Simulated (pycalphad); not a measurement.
Computed with pycalphad from the COST 507 light-alloy database (1999), at 1 atm. These are 1990s assessments: newer ones move some temperatures and phases. Amounts are mole fractions of atoms.

### Question
Give the equilibrium state of Al-7.4W (at.%) at 427 °C.

### Answer
```
T = 700.00 K, P = 101325 Pa, N = 1 mol of atoms
G = -29208 J/mol, H = 6155 J/mol, S = 50.52 J/(mol K)  (SER reference)
chemical potentials (J/mol): Al -24872, W -83465
phase             fraction      x(Al)       x(W)
AL12W               0.9620     0.9231     0.0769
FCC_A1              0.0380     1.0000   3.12e-05
```

### Question
Give the equilibrium state of Al-7.4W (at.%) at 1277 °C.

### Answer
```
T = 1550.00 K, P = 101325 Pa, N = 1 mol of atoms
G = -88538 J/mol, H = 45682 J/mol, S = 86.59 J/(mol K)  (SER reference)
chemical potentials (J/mol): Al -87942, W -96000
phase             fraction      x(Al)       x(W)
LIQUID              0.9250     0.9362     0.0638
AL4W                0.0750     0.8000     0.2000
```

Database names, with the compositions (at.%) that they take in these runs: AL4W: Al 80 W 20; AL12W: Al 92 W 8. FCC_A1 is fcc.
